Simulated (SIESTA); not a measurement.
SIESTA 5.4.2, DFT, PBE, numerical atomic orbitals DZP, PseudoDojo PBE standard norm-conserving (rewritten from UPF to PSML): ZrO2 (from the phase in space group 2, mp-775935) (O6Zr3), 9 atoms. Basis and mesh were picked for this test and aren't claimed converged.

```
Quantity                                                 Result
---------------------  ----------------------------------------
cell                   5.42, 5.43, 5.74 Å; 107.3, 107.3, 110.9°
task                                                        scf
k mesh                                                    4×4×4
PAO.BasisSize                                               DZP
PAO.EnergyShift                                         0.01 Ry
MeshCutoff                                               300 Ry
ElectronicTemperature                                     300 K
MaxSCFIterations                                            200
SCF.DM.Tolerance                                         0.0001
Diag.ParallelOverK                                         true
SolutionMethod                                 diagon (default)
Diag.Algorithm                     Divide-and-Conquer (default)
SCF.H.Tolerance                              0.001 eV (default)
k-points                                                     44
basis orbitals                                              135
electrons                                                    72
real-space mesh                                        48×48×54
```

Settings of this run: SCF.Mixer.Method = Pulay, SCF.Mixer.Weight = 0.01, SCF.Mixer.History = 6, SCF.Mix = Hamiltonian, SCF.Mixer.Variant = stable, SCF.Mixer.Restart = 0; 2 ranks.

| iteration | FreeEng (eV) | dDmax | dHmax (eV) |
|---|---|---|---|
| 1 | -6827.357242 | 1.750863 | 9.235676 |
| 2 | -6828.281543 | 0.005761 | 8.951966 |
| 3 | -6844.066838 | 0.185245 | 1.507125 |
| 4 | -6842.823967 | 0.060720 | 3.270336 |
| 5 | -6843.985037 | 0.047030 | 1.518726 |
| 6 | -6843.329597 | 0.019556 | 2.549372 |
| 7 | -6840.913561 | 0.038870 | 4.493886 |
| 8 | -6844.334860 | 0.079358 | 0.610570 |
| 9 | -6844.347745 | 0.003306 | 0.551451 |
| 10 | -6844.360056 | 0.001840 | 0.435014 |
| 11 | -6844.363619 | 0.004300 | 0.437159 |
| 12 | -6844.388546 | 0.007121 | 0.092002 |
| 13 | -6844.389725 | 0.001754 | 0.004302 |
| 14 | -6844.389727 | 0.000040 | 0.003839 |
| 15 | -6844.389730 | 0.000304 | 0.002207 |
| 16 | -6844.389730 | 0.000012 | 0.002437 |
| 17 | -6844.389732 | 0.000095 | 0.002550 |
| 18 | -6844.389732 | 0.000008 | 0.002498 |
| 19 | -6844.389732 | 0.000156 | 0.001649 |
| 20 | -6844.389732 | 0.000016 | 0.001782 |
| 21 | -6844.389733 | 0.000169 | 0.001114 |
| 22 | -6844.389733 | 0.000002 | 0.001075 |
| 23 | -6844.389733 | 0.000073 | 0.000132 |

It converged after 23 SCF iterations.

The cycle is slow. Which setting should be changed?

This is not unique; one that fits is SCF.Mixer.Weight = 0.8 (10 SCF iterations) or SCF.Mixer.Weight = 0.5 (10 SCF iterations) or SCF.Mixer.Weight = 0.25 (11 SCF iterations), all else kept. The other changes of this size gave: SCF.Mixer.Weight = 0.15 (13); SCF.Mixer.Weight = 0.05 (16). The first change moves the result by: energy equal as printed, forces (largest component) 0.067 meV/Å, pressure under 0.001 GPa. Counts are of single runs.
